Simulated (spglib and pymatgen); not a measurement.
An unreduced description of a crystal follows.

```
KSmGeSe4
1.0
    0.00000     7.11328     0.00000
   -9.67893    -7.11328     8.72740
    6.89854     7.11328     0.00000
Ge K Se Sm
2 2 8 2
Direct
  0.40134   0.17485   0.53731
  0.34664   0.52225   0.43941
  0.84908   0.78619   0.67146
  0.84000   0.91091   0.30526
  0.33530   0.14230   0.29606
  0.86320   0.55480   0.68066
  0.63007   0.27044   0.97624
  0.55371   0.68725   0.40114
  0.20187   0.00985   0.57558
  0.33011   0.57283   0.74560
  0.89603   0.12427   0.23112
  0.26205   0.42666   0.00048
  0.81907   0.29739   0.20817
  0.86101   0.39971   0.76855
```

**Question.** Find the space group, the conventional cell and the occupied Wyckoff positions.

**Answer.** Monoclinic, point group 2, Pearson symbol mP14; the primitive cell holds 14 atoms. Sites, in one of the equivalent choices of origin:

Space group P2₁ (No. 4); a = 6.8985 Å, b = 7.1133 Å, c = 9.1596 Å, α = γ = 90.00°, β = 107.67°

```tsv
atom	site	symmetry	x	y	z
K	2a	1	0.7545	0.2076	0.0624
Sm	2a	1	0.2710	0.7031	0.4488
Ge	2a	1	0.2774	0.2370	0.6737
Se	2a	1	0.4670	0.9761	0.2757
Se	2a	1	0.5139	0.4623	0.2938
Se	2a	1	0.0741	0.2408	0.8387
Se	2a	1	0.0660	0.3091	0.4219
```

Coordinates from mp-11634 of the Materials Project (computed, not measured). (spglib and pymatgen; tolerance 0.01 Å.)
